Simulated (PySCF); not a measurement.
Gas-phase reaction: 3 OH + 3 SiHCl2 ⇌ 2 SiCl3OH + H3SiOH

Computed with PySCF and rigid-rotor harmonic-oscillator thermochemistry at 1 bar. † marks an energy on the PBE0/def2-TZVP geometry and frequencies. CCSD(T) freezes the core. Open shells (unrestricted): OH (multiplicity 2, electronic degeneracy 4), SiHCl2 (multiplicity 2); the rest are closed-shell singlets. Spin-orbit splitting is ignored; it lowers the true energy and changes the entropy of OH. B3LYP is the form with VWN-RPA correlation. SiHCl2, SiCl3OH, H3SiOH: computed as isolated molecules; such fragments, hydroxides, amides, oligomers or adducts are transient or little studied in the gas. CCSD(T) isn't extrapolated to the basis-set limit; its ΔH°(298 K) is -1497.9 kJ in def2-SVP and -1580.1 kJ in def2-TZVPP. The harmonic model lacks anharmonicity and excited electronic states, which grow with temperature; levels with a mode under 35 cm⁻¹ are left out. Internal rotation in SiCl3OH, H3SiOH is treated as a harmonic vibration of one conformer, which makes the entropy rough.

ΔH° and ΔS° at 298 K: B3LYP/def2-TZVP† -1503 kJ, -480 J/K; CCSD(T)/def2-SVP† -1498 kJ, -480 J/K; CCSD(T)/def2-TZVPP† -1580 kJ, -480 J/K.

Q: With the heat capacities included, give log10 K (1 bar) at 600, 1200, 1400, 1600, 2000 K from B3LYP/def2-TZVP†, CCSD(T)/def2-SVP†, CCSD(T)/def2-TZVPP†.

A: 
| T (K) | B3LYP/def2-TZVP† | CCSD(T)/def2-SVP† | CCSD(T)/def2-TZVPP† |
|---|---|---|---|
| 600 | 105.8 | 105.3 | 112.5 |
| 1200 | 40.7 | 40.5 | 44.0 |
| 1400 | 31.5 | 31.3 | 34.3 |
| 1600 | 24.6 | 24.4 | 27.1 |
| 2000 | 15.0 | 14.9 | 17.0 |
